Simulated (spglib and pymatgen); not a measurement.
## TbHO2: a form to analyse

```yaml
crystal:
  lattice:
    - [4.30761, 0.00000, 0.00000]
    - [0.00000, 3.65892, 0.00000]
    - [-1.95517, 0.00000, 5.66796]
  atoms:
    - { symbol: Tb, position: [0.83378, 0.75000, 0.18964] }
    - { symbol: Tb, position: [0.16622, 0.25000, 0.81036] }
    - { symbol: H, position: [0.48283, 0.75000, 0.58002] }
    - { symbol: H, position: [0.51717, 0.25000, 0.41998] }
    - { symbol: O, position: [0.26544, 0.75000, 0.04914] }
    - { symbol: O, position: [0.73456, 0.25000, 0.95086] }
    - { symbol: O, position: [0.25181, 0.75000, 0.56177] }
    - { symbol: O, position: [0.74819, 0.25000, 0.43823] }
```

**Question.** Write the same structure as an XYZ file.

**Answer.** 
```xyz
8
Lattice="4.3076 0.0000 0.0000 0.0000 3.6589 0.0000 -1.9552 0.0000 5.6680" Properties=species:S:1:pos:R:3 pbc="T T T"
Tb     3.2208     2.7442     1.0749
Tb    -0.8684     0.9147     4.5931
H      0.9458     2.7442     3.2875
H      1.4066     0.9147     2.3804
O      1.0473     2.7442     0.2785
O      1.3051     0.9147     5.3894
O     -0.0137     2.7442     3.1841
O      2.3661     0.9147     2.4839
```

Structure: Materials Project mp-1079758, relaxed with DFT. Worked out with spglib and pymatgen to 0.01 Å.
